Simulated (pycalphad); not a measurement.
Source of the numbers: pycalphad with the COST 507 light-alloy database (1999); pressure 1 atm. These are 1990s assessments: newer ones move some temperatures and phases. Not assessed as a whole: an extrapolation from subsystems, which can miss ternary compounds. Phase fractions are per mole of atoms.

Task: Give the equilibrium state of Mg-0.51Al-0.14Fe-0.46Mn (at.%) at 875 K.

Result: hcp, fraction 0.993, with 0.27 Al, <0.01 Fe, 0.13 Mn at.%; β-Mn, fraction 0.007, with 33.9 Al, 18.5 Fe, 47.6 Mn at.%; ordered bcc (B2), fraction 0.000, with 38.5 Al, 33.1 Fe, 28.4 Mn at.%.

Task: Give the equilibrium state of Mg-0.51Al-0.14Fe-0.46Mn (at.%) at 925 K.

Result: liquid, fraction 0.995, with 0.37 Al, <0.01 Fe, 0.23 Mn at.%; β-Mn, fraction 0.005, with 27.4 Al, 26.2 Fe, 46.3 Mn at.%; ordered bcc (B2), fraction 0.000, with 32.3 Al, 39.7 Fe, 28.0 Mn at.%.
